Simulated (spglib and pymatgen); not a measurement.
Simulated powder pattern, Co Kα, λ = 1.79026 Å (kinematic, ideal powder, no thermal factors, no anomalous dispersion; the 14 strongest lines at most, above 1 %, up to 2θ = 90°):

```
2θ (°)  I/Imax (%)
------  ----------
23.67          8.4
34.99          100
38.09           57
39.23           54
44.75           28
46.33           30
48.44           23
60.18           12
64.02           27
68.06           17
71.11          8.1
72.30           21
76.13           19
81.59           10
```

**Question.** Pick the candidate that matches the pattern.
A) Er6MnBi2, P-62m (No. 189), a = b = 8.1461 Å, c = 4.3643 Å, α = β = 90.00°, γ = 120.00°
B) Ho6MnBi2, P-62m (No. 189), a = b = 8.1928 Å, c = 4.3834 Å, α = β = 90.00°, γ = 120.00°
C) Zr6MnBi2, P-62m (No. 189), a = b = 7.8516 Å, c = 3.8404 Å, α = β = 90.00°, γ = 120.00°
D) Ti4MnBi2, I4/mcm (No. 140), a = b = 10.5665 Å, c = 5.0393 Å, α = β = γ = 90.00°

**Answer.** A, Er6MnBi2, P-62m (No. 189), a = b = 8.1461 Å, c = 4.3643 Å, α = β = 90.00°, γ = 120.00°

Other candidates: Ti4MnBi2, DFT-relaxed, Materials Project mp-569743; Ho6MnBi2, DFT-relaxed, Materials Project mp-23047; Zr6MnBi2, DFT-relaxed, Materials Project mp-1205996.

The structure is the DFT-relaxed one (GGA, GGA+U or r2SCAN) of Materials Project entry mp-23039. (spglib and pymatgen; tolerance 0.01 Å.)
